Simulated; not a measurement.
A series of C-H bond dissociation energy values:

A. C[Si](C)(C)O → [CH2][Si](C)(C)O + H atom
B. CB(C)F → [CH2]B(C)F + H atom
C. COB(F)F → [CH2]OB(F)F + H atom
D. COB(Cl)Cl → [CH2]OB(Cl)Cl + H atom
E. CNB(C)C -> [CH2]B(C)NC + H atom

Quantity: bond dissociation energy (electronic energy difference), kcal/mol. Geometries: B3LYP-D3(BJ)/def2-TZVP minima from the program, one conformer each, not searched for the lowest. Valence correlation only, unless marked. UHF or UKS for open shells. Spin-orbit coupling is left out. No relativistic terms. CBS marks a two-point X^-3 extrapolation of the correlation energy; Hartree-Fock from the larger set. The bracket is a focal-point correction in the basis named.

```csv
,PBE0/def2-SVP,PBE0/def2-QZVPP,CCSD/6-31G*,"RI-MP2/CBS(cc-pV(T+d)Z,cc-pV(Q+d)Z)+[CCSD(T)-MP2]/cc-pV(T+d)Z"
A,105.0,104.5,98.9,108.6
B,100.8,100.6,95.0,104.5
C,101.7,102.0,99.1,107.4
D,101.4,101.8,99.8,107.8
E,100.4,100.1,95.6,104.5
```
